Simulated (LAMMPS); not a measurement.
Size series of Al (fcc), shape sphere, heated in steps.

Method: classical MD, pair style eam, file Al_jnp.eam, run in LAMMPS.

| atoms | energy above bulk (eV/atom) |
|---|---|
| 135 | 0.387 |
| 935 | 0.205 |
| 2123 | 0.155 |

**Question.** Fit a straight line, y = a + b x^(-1/3), to these rows (x is the first column, y the second) and predict the run at x = 249.

**Answer.** Least squares gives a = 0.0019811 and b = 1.976. At x = 249 the fit predicts 0.316 eV/atom. The run itself gave 0.328 eV/atom, so the fit is 3.6 % low.
